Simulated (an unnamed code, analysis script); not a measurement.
## Integrating the holding field of CrB2

Runs at fixed total moment give both an energy and the field that holds the moment. Check by hand that one is the integral of the other for CrB2, and predict a withheld energy.

Method: PBE, PAW set soft_2, in the unnamed code.

## 1. The structure

The structure is hexagonal, space group P6/mmm (No. 191). The conventional cell has a = 2.970 Å, b = 2.970 Å, c = 3.070 Å, α = 90.00°, β = 90.00°, γ = 120.00°. Nearest to Cr lie 12 B at 2.30 Å. Nearest to B lie 3 B at 1.71 Å and 6 Cr at 2.30 Å. Farther neighbours are not listed.

## 2. One of the runs

The input, input.yaml:

```yaml
crystal:
  lattice:
    - [2.97, 0.0, 0.0]
    - [-1.485, 2.5720954492, 0.0]
    - [0.0, 0.0, 3.07]
  atoms:
    - { symbol: Cr, position: [0.0, 0.0, 0.0], spin: 0.172 }
    - { symbol: B, position: [0.3333333333, 0.6666666667, 0.5] }
    - { symbol: B, position: [0.6666666667, 0.3333333333, 0.5] }
magnetization:
  spin_polarized: true
  initial_magnetization: 0.172
  spin_locking: { lock_magnetization: hard }
kpoints:
  mp_grid: { grid: [15, 15, 13] }
hamiltonian:
  xc: pbe
scf:
  occupations: { method: fermi_dirac, width: 0.05 }
  max_iter: 120
  convergence: { dr2_threshold: 1.0e-08 }
basis:
  ecutwfc: 420.0
```

Started as:

```console
$ dft run input.yaml --threads 1 --pin off --max-ram 2560MiB --backend cpu --events-out ev --progress --plain --runs-dir out
```

Numbers of over 12 decimals in the logs are rounded to 6 here.

What it wrote:

```text
Engine: dft, aarch64-unknown-linux-gnu
Pseudopotentials: kind: paw
Pseudopotential: Cr, paw, valence charge 14, recommended cutoff 420 eV (normal), Cr.paw
Pseudopotential: B, paw, valence charge 3, recommended cutoff 420 eV (normal), B.paw
Functional definition: PBE
  parameter kappa = 0.804
  parameter beta = 0.066725
  exchange = pbe_x(kappa = kappa, mu = beta*pi^2/3)
[...]
E_nonlocal   = 101.348035
  E_hartree    = 639.096591
  E_xc         = -205.678432
  E_vxc        = -256.813598  (∫ρ·V_xc dr)
  E_paw        = -1352.643099  (= ΣΔE_a)
  E_vpaw       = -245.343912  (= ΣTr[D̂ρ^β])
  E_aug_tail   = 0.000406  (compensation charges beyond the density's cutoff)
  E_ewald      = -1855.353730
  E_smearing   = -0.022030  (= −TS)
  E_closure    = 0.000000  (closes the sum)
  Σ components = -3690.528429   (vs F -3690.528429, Δ=0.00e0)
[key lines of the parts left out:]
SCF converged after 12 iterations
Magnetization: 0.1720 μB (10.0860 up, 9.9140 down)
Free energy (F): -3690.528429 eV
Fermi energy:    16.632286 (↑ 16.555479, ↓ 16.709094) eV
```

It took 9.6 s on 1 thread of Arm Neoverse V2, shared host; peak memory 0.37 GiB.

## 3. The table

The runs differ in the fixed total moment M alone. Energies count from a run without spin. The field is B = (E_F↑ − E_F↓)/2μB.

| M (μB a cell) | E (meV a cell) | B (T) |
| --- | --- | --- |
| 0.172 | -7.23 | -1327 |
| 0.344 | -23.55 | -1826 |
| 0.517 | ? | -1766 |
| 0.689 | -57.66 | -1377 |
| 0.861 | -68.90 | -846 |
| 1.033 | -74.79 | -363 |
| 1.205 | -76.39 | 25 |
| 1.378 | -74.34 | 413 |
| 1.55 | -67.32 | 1060 |

Wanted: E at M = 0.517 μB.

## 4. The relation

Moving δN electrons from the down to the up channel costs (E_F↑ − E_F↓) δN and raises M by 2 μB δN, so dE/dM = (E_F↑ − E_F↓)/2μB = B, and one tesla is 0.05788 meV per μB. Between neighbours the trapezoid rule gives ΔE ≈ ½ (B₁ + B₂) ΔM × 0.05788:

| from M | to M | ΔE by the rule (meV) | ΔE of the runs (meV) |
| --- | --- | --- | --- |
| 0.172 | 0.344 | -15.70 | -16.32 |
| 0.344 | 0.517 | -17.99 | ? |
| 0.517 | 0.689 | -15.64 | ? |
| 0.689 | 0.861 | -11.06 | -11.24 |
| 0.861 | 1.033 | -6.02 | -5.88 |
| 1.033 | 1.205 | -1.68 | -1.60 |
| 1.205 | 1.378 | 2.19 | 2.05 |
| 1.378 | 1.55 | 7.33 | 7.03 |

So E(0.517) ≈ -23.55 + ½ × (-1826 + -1766) × 0.173 × 0.05788 = -41.54 meV.

## 5. Where the field vanishes

B changes sign from negative to positive between 1.033 and 1.205 μB, a minimum of E. Linear interpolation puts B = 0 at M = 1.033 + 363 × 0.172 / 388 = 1.19 μB.

## 6. Results

```json
{"predicted energy": "-41.5 meV", "computed energy": "-41.9 meV", "moment at B = 0, by hand and by a free run": "1.19 and 1.19 μB"}
```

**Reading.** The rule predicts -41.54 meV, and the run gave -41.88 meV; the trapezoid rule takes B as linear between the points. A free run settled at 1.19 μB, against 1.19 μB by hand. Only parallel starts were used; spin–orbit coupling and spin fluctuations are left out. Energies are free energies at a smearing of 0.05 eV, and with partly filled levels differences shift, at times strongly, as the smearing goes to zero.

[Logs and program files are shortened in this print: banners, set-up blocks, solver, clock and traceback lines can be left out without a mark of their own.]

[Logs are printed without paths, hosts, clocks, repeated set-up lines and the standing remarks that a program may print on its own settings, such as how far it seeks lower states.]

[Hosts, paths, dates, database ids (printed as entryN), source tags and the programs' standing remarks are cut or masked in the printed files.]
